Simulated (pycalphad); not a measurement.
Computed with pycalphad from the COST 507 light-alloy database (1999), at 1 atm. The data set is of 1999 and partly superseded. Amounts are mole fractions of atoms.

**Question.** Give the equilibrium state of Li-51.7Al (at.%) at 702 °C.

**Answer.** ALLI, fraction 0.732, with 50.9 Al at.%; liquid, fraction 0.268, with 53.8 Al at.%.

Database names, with the compositions (at.%) that they take in these runs: ALLI: Al 51 Li 48.
